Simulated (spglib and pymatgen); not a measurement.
TbZnPd in P-62m

```cif
data_Pd3Tb3Zn3
_chemical_formula_sum 'Tb3 Zn3 Pd3'
_space_group_name_H-M_alt 'P-62m'
_space_group_IT_number 189
_space_group_name_Hall 'P -6 -2'
_cell_length_a 7.25322
_cell_length_b 7.25322
_cell_length_c 3.85976
_cell_angle_alpha 90.000
_cell_angle_beta 90.000
_cell_angle_gamma 120.000
loop_
_atom_site_label
_atom_site_type_symbol
_atom_site_symmetry_multiplicity
_atom_site_Wyckoff_symbol
_atom_site_fract_x
_atom_site_fract_y
_atom_site_fract_z
_atom_site_occupancy
Tb1 Tb 3 f 0.00000 0.40445 0.00000 1
Zn1 Zn 3 g 0.24911 0.24911 0.50000 1
Pd1 Pd 1 a 0.00000 0.00000 0.00000 1
Pd2 Pd 2 d 0.33333 0.66667 0.50000 1
```

Decompose the zone-centre vibrations into irreducible representations and say which are IR or Raman active.

Point group -6m2, 9 atoms in the primitive cell, 27 modes. Γ = 2A1' + 2A2' + 7E' + A1'' + 4A2'' + 2E''. Acoustic: E' + A2''. IR active: 6E' + 3A2''. Raman active: 2A1' + 6E' + 2E''. Silent: 2A2' + A1''. (Labels as in phonopy's character tables, standard setting.)

Coordinates from mp-1079386 of the Materials Project (computed, not measured). (spglib and pymatgen; tolerance 0.01 Å.)
